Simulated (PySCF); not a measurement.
Gas-phase reaction: BH + 2 H2O ⇌ HBO2 + 2 H2

Method: PySCF energies (xtb for GFN2) plus ideal-gas RRHO corrections (1 bar). 'Table' is the NASA 1993 thermochemical table (part measured, part estimated). † marks an energy on the PBE0/def2-TZVP geometry and frequencies; other levels use their own. MP2 and CCSD(T) freeze the core. 6-31G* has spherical d functions here. All species are closed-shell singlets. B3LYP is the form with VWN-RPA correlation. MP2 isn't extrapolated to the basis-set limit. CCSD(T) isn't extrapolated to the basis-set limit. The table's entry may be an old estimate for BH, HBO2 (not checked at source).

| level | ΔH°(298 K), kJ |
|---|---|
| table | -519.6 |
| B3LYP/6-31G* | -607.4 |
| BLYP/def2-TZVP† | ? |
| CCSD(T)/def2-TZVPP† | -496.3 |
| GFN2-xTB | ? |
| M06-2X/def2-TZVP† | -548.0 |
| MP2/def2-SVP† | ? |
| PBE0/def2-SVP† | ? |
| LDA/def2-TZVP† | -585.6 |

Task: Some entries are withheld; supply them.

Result: 
- BLYP/def2-TZVP†, ΔH°(298 K), kJ: -562.1
- GFN2-xTB, ΔH°(298 K), kJ: -611.8
- MP2/def2-SVP†, ΔH°(298 K), kJ: -594.2
- PBE0/def2-SVP†, ΔH°(298 K), kJ: -578.1
